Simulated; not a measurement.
# Worked sum: energy of configuration A over configuration B

Consider the energy of configuration A over configuration B. The value is E(A) − E(B).

A: a supercell of 216 sites of Si (diamond, Fd-3m) with one empty Si site amid 4 Si; two times Si off the lattice sites (9 Si at 2.53–2.87 Å); two times Si off the lattice sites (9 Si at 2.51–2.85 Å); the closest two of these centres are 1.5 Å apart, the farthest 2.5 Å; spin state with PBE: run without spin.

B: a supercell of 216 sites of Si (diamond, Fd-3m) with three times Si off the lattice sites (4 Si at 2.21–2.32 Å); the closest two of these centres are 2.3 Å apart, the farthest 2.3 Å; spin state with PBE: run without spin.

Method: PAW, neutral cells at 0 K with nuclei at rest, on structures from PBE. The program runs with its default PAW set. Other levels take these structures. The lattices are those relaxed with PBE, so at other levels the solids can be strained, which adds to the spread. Larger cells are relaxed from a start prepared with the learned potential CHGNet till forces fall under 0.03 eV/Å, which some starts already meet. A dispersion term (D3(BJ), or D4 for r2SCAN) was computed beside these levels and is taken off wherever the name lacks it. The PAW files were made for PBE and serve at the other functionals too. Space groups of crystals are read within 0.01 Å. Cell A has symmetry Cmm2 within 0.02 Å and got no random move, so less symmetric positions, which may lie lower, weren't tried. Cell B has symmetry R3 within 0.02 Å and got no random move, so less symmetric positions, which may lie lower, weren't tried.

Total energies of the cells in eV, at zero smearing width. They compare only within one column; the weights balance every element.

| cell | atoms | weight | r2SCAN | r2SCAN+D4 |
|---|---|---|---|---|
| A: Si:4 Si_i + V_Si | 219 | +1 | -139945.52341 | -139971.46762 |
| B: Si:3 Si_i | 219 | −1 | -139945.04500 | -139970.97926 |

r2SCAN: (-139945.52341) − (-139945.04500) = -0.478 eV.

r2SCAN+D4: (-139971.46762) − (-139970.97926) = -0.488 eV.
